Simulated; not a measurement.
## Unnamed-code run on SnS (F-43m, 2 atoms in the cell): self-consistent single point

Level of theory: PBE (plane waves, PAW; the unnamed code).

Input as run:

Input for the unnamed code:
```yaml
# SnS
crystal:
  lattice:
    - [0.000000, 3.050171, 3.050171]
    - [3.050171, 0.000000, 3.050171]
    - [3.050171, 3.050171, 0.000000]
  atoms:
    - { symbol: S, position: [0.250000, 0.250000, 0.250000] }
    - { symbol: Sn, position: [0.000000, 0.000000, 0.000000] }
kpoints:
  mp_grid:
    grid: [9, 9, 9]
hamiltonian:
  xc: pbe
  pseudopotentials:
    kind: paw
scf:
  occupations:
    method: gaussian
    width: 0.1 eV
output:
  forces: true
  eigenvalues: true
  stress: true
```

Output (repeated stretches shortened):

```
WARN basis.ecutwfc = 420 eV, the default
WARN dft: RAYON_NUM_THREADS=1 ignored (pool sized by the plan → 1); use --threads N
Pseudopotentials: kind: paw
Pseudopotential: S, paw, valence charge 6
Pseudopotential: Sn, paw, valence charge 14
Crystal: 2 atoms, lattice volume = 56.755 Å³
Basis set: ecut = 420 eV, 1067 PW (Γ), exchange–correlation on 60×60×60 points (8 copies of the dense FFT grid, shifted against one another)
Bands: 14, of which v1, the nominal top of the filled ones, is band 10 counted from 1 (9 counted from 0)
Symmetry: 24 space group operations
Space group: F-43m (ITA 216), of the structure as read, at distance tolerance 3.8e-5 Å
k-points: 35 of 729 (time reversal used)
Initial density: superposition of atomic densities (neutral atoms: chi_scale 0, normalization atom), corrected by the library's trained network
Initial wavefunctions: pseudopotential atomic-orbital guess
Eigensolver: davidson
Functional: x = pbe(κ = 0.804, μ = 0.2195149727645171), c = pbe(β = 0.06672455060314922)
SCF iter   1: F=—  HF=-6926.292243 eV  |F-HF|=—  |Δ(HF+E_count)|=         —  Δρ=1.32e-3  dr2=1.15e-3  ethr=1.77e-3  ⟨swp⟩=5.8  Hψ=2900  notcnv=0
all-band conjugate gradients solve this SCF's bands
preconditioner: auto → none
SCF iter   2: F=—  HF=-6926.291851 eV  |F-HF|=—  |Δ(HF+E_count)|=   3.92e-4  Δρ=8.89e-4  dr2=2.65e-4  ethr=5.75e-6  ⟨swp⟩=2.1  Hψ=1148  notcnv=0
SCF iter   3: F=—  HF=-6926.292108 eV  |F-HF|=—  |Δ(HF+E_count)|=   2.56e-4  Δρ=2.85e-4  dr2=4.33e-5  ethr=1.32e-6  ⟨swp⟩=3.0  Hψ=839  notcnv=0
SCF iter   4: F=—  HF=-6926.292212 eV  |F-HF|=—  |Δ(HF+E_count)|=   1.04e-4  Δρ=9.69e-5  dr2=4.93e-6  ethr=2.16e-7  ⟨swp⟩=2.1  Hψ=672  notcnv=0
SCF iter   5: F=—  HF=-6926.292210 eV  |F-HF|=—  |Δ(HF+E_count)|=   1.68e-6  Δρ=4.08e-5  dr2=8.83e-7  ethr=2.46e-8  ⟨swp⟩=2.2  Hψ=841  notcnv=0
SCF iter   6: F=-6926.292211 eV  HF=-6926.292211 eV  |F-HF|=6.98e-8  |Δ(HF+E_count)|=   6.49e-7  Δρ=1.25e-5  dr2=5.85e-8  ethr=5.00e-10  ⟨swp⟩=4.2  Hψ=2386  notcnv=0
SCF 1 converged in 6 iterations: F = -6926.292211 eV  dr2 = 5.85e-8
SCF converged after 6 iterations
Free energy (F): -6926.292211 eV
Harris-Foulkes:  -6926.292211 eV  (|F-HF|=6.98e-8)
Internal energy: -6926.289725 eV  (E = F + TS)
E sigma→0 (E₀):  -6926.290968 eV
Entropy (-TS):   -0.002485 eV (-1.243 meV/atom)
Fermi energy:    7.259037 eV
--- Per-component energies (eV) ---
  E_band       = -134.843678
  E_kinetic    = 294.333960
  E_local      = -1290.401678  (includes V_loc(G=0)·N_el)
  E_nonlocal   = -3.605950
  E_hartree    = 701.863260
  E_xc         = -481.441940
  E_vxc        = -185.212423  (∫ρ·V_xc dr)
  E_paw        = -4732.630954  (= ΣΔE_a)
  E_vpaw       = -353.694727  (= ΣTr[D̂ρ^β])
  E_aug_tail   = 0.000001  (compensation charges beyond the density's cutoff)
  E_ewald      = -1414.406426
  E_smearing   = -0.002485  (= −TS)
  E_closure    = -0.000000  (closes the sum)
  Σ components = -6926.292211   (vs F -6926.292211, Δ=0.00e0)
--- Forces (eV/Å), atoms counted from 1 ---
  atom   1  S      0.00000000    -0.00000000     0.00000000
  atom   2  Sn    -0.00000000     0.00000000    -0.00000000
  max |Σ_I F_I| component: 5.18e-16 eV/Å
--- Stress (GPa, compression-positive) ---
        9.667547      -0.000000      -0.000000
       -0.000000       9.667547       0.000000
       -0.000000       0.000000       9.667547
  P = ⅓ Tr σ = 9.6675 GPa (96.675 kbar)
  The stress holds the Pulay correction. Without it, at fixed plane waves, as pw.x and ABINIT print it: P = 9.6382 GPa
--- Band table (eV; the first three rows and the last of 35) ---
  k-point 0: bands = ["-14.5836", "-14.5836", "-14.5836", "-14.5445", "-14.5445", "-7.1937", "2.7282", "4.0776", "4.0776", "4.0776", "8.8941", "8.8941", "8.8941", "12.9947"]
  k-point 1: bands = ["-14.5851", "-14.5823", "-14.5823", "-14.5444", "-14.5444", "-7.1128", "2.0036", "3.9923", "3.9923", "4.6001", "8.8296", "9.0463", "9.0463", "13.5866"]
  k-point 2: bands = ["-14.5888", "-14.5792", "-14.5792", "-14.5439", "-14.5439", "-6.8907", "0.8802", "3.7970", "3.7970", "5.0629", "9.0926", "9.3635", "9.3635", "14.0263"]
  k-point 34: bands = ["-14.6029", "-14.5713", "-14.5623", "-14.5477", "-14.5403", "-6.0430", "-0.9067", "2.1289", "2.4920", "7.3908", "8.8063", "9.7060", "11.8034", "12.7080"]
```

The run converged in 6 iterations.

The starting cell was generated: these elements placed on a structure prototype, without a prior relaxation; it need not be a known phase or ordering of this composition. With a pressure of about 10 GPa the cell is away from its equilibrium volume at this level. The unnamed code's pressure includes its estimate of the finite-basis (Pulay) stress. The run gives no clean gap (levels at the Fermi energy touch, overlap or are partly filled at this smearing), which alone does not show that the compound is a metal.
